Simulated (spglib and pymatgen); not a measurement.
K2CaH2S2O9 structure problem

An unreduced description of a crystal follows.

```
K2CaH2S2O9
1.0
   -5.49365     3.15456    -0.02306
   -1.08662     2.86721     9.43990
    3.52253     6.12383    -1.45454
Ca H K O S
2 4 4 18 4
Direct
  0.13631   0.88480   0.94157
  0.46591   0.82140   0.44157
  0.39081   0.60460   0.83077
  0.21141   0.10160   0.33077
  0.21141   0.10160   0.55237
  0.39081   0.60460   0.05237
  0.61651   0.18750   0.68657
  0.98571   0.51870   0.18657
  0.61651   0.18750   0.19657
  0.98571   0.51870   0.69657
  0.30511   0.07590   0.44157
  0.09311   0.11980   0.10777
  0.49671   0.87030   0.77587
  0.81581   0.73250   0.94157
  0.50911   0.58640   0.60777
  0.33801   0.42290   0.44157
  0.09311   0.11980   0.77537
  0.74711   0.98130   0.94157
  0.85511   0.72490   0.44157
  0.87061   0.31810   0.94157
  0.26421   0.28330   0.94157
  0.50911   0.58640   0.27537
  0.10551   0.83590   0.27587
  0.73161   0.38810   0.44157
  0.10551   0.83590   0.60727
  0.49671   0.87030   0.10727
  0.78641   0.97370   0.44157
  0.29711   0.63030   0.94157
  0.96081   0.84500   0.44157
  0.08181   0.21240   0.94157
  0.64141   0.86120   0.94157
  0.52041   0.49380   0.44157
```

Question: What is the symmetry of this crystal? Give space group, standard cell and sites.

Answer: Monoclinic, point group 2/m, Pearson symbol mP32; the primitive cell holds 32 atoms. Sites, in one of the equivalent choices of origin:

Space group P2₁/m (No. 11); a = 6.3350 Å, b = 7.2129 Å, c = 9.9254 Å, α = 90.00°, β = 103.61°, γ = 90.00°

| atom | site | symmetry | x | y | z |
|---|---|---|---|---|---|
| K | 4f | 1 | 0.1846 | 0.5050 | 0.3344 |
| Ca | 2e | m | 0.6648 | 0.2500 | 0.0317 |
| H | 4f | 1 | 0.4103 | 0.1392 | 0.7515 |
| S | 2e | m | 0.7193 | 0.2500 | 0.3593 |
| S | 2e | m | 0.1597 | 0.2500 | 0.0081 |
| O | 2e | m | 0.4960 | 0.7500 | 0.2228 |
| O | 4f | 1 | 0.3044 | 0.0843 | 0.0172 |
| O | 2e | m | 0.0147 | 0.7500 | 0.1206 |
| O | 2e | m | 0.0695 | 0.7500 | 0.5350 |
| O | 2e | m | 0.5369 | 0.2500 | 0.4302 |
| O | 4f | 1 | 0.7080 | 0.0838 | 0.2667 |
| O | 2e | m | 0.0540 | 0.2500 | 0.1282 |

Coordinates from mp-23723 of the Materials Project (computed, not measured). By spglib and pymatgen, symprec 0.01 Å.
